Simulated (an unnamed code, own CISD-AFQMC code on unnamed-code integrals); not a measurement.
CHGeN, SMILES `[C-]#[N+][GeH]` (excited triplet) (charge 0, multiplicity 3). This triplet is an excited state, 1.58 eV above the relaxed singlet at the level frozen-core CCSD(T)/cc-pVTZ // PBE0-D3(BJ)/def2-TZVP (unnamed code).

Cartesian coordinates (Å):
```xyz
4

C      1.9584    -0.1175     0.3751
N      0.8354     0.0415     0.0608
Ge    -0.8276     0.4438    -0.5728
H     -1.9662    -0.3679     0.0901
```
Charge 0, spin multiplicity 3.

Frozen-core correlation energies in cc-pVDZ at a geometry from PBE0-D3(BJ)/def2-TZVP, on an HF energy of -2168.16036 Ha (<S^2> = 2.02). Wave-function levels are from the unnamed code, the walk from an own CISD-AFQMC code on the unnamed code integrals (time step 0.005/Ha, trial state from CCSD amplitudes, largest double 0.07).

| level | correlation energy (mHa) |
|---|---|
| MP2 | -337.6 |
| CCSD | -360.9 |
| CCSD(T) | -376.3 |

Question: What correlation energy does phaseless AFQMC give, and where does it lie among these levels?

Answer: -377.7 ± 0.4 mHa (one standard error). AFQMC minus each level: MP2 -40.2 mHa, CCSD -16.9 mHa, CCSD(T) -1.4 mHa.
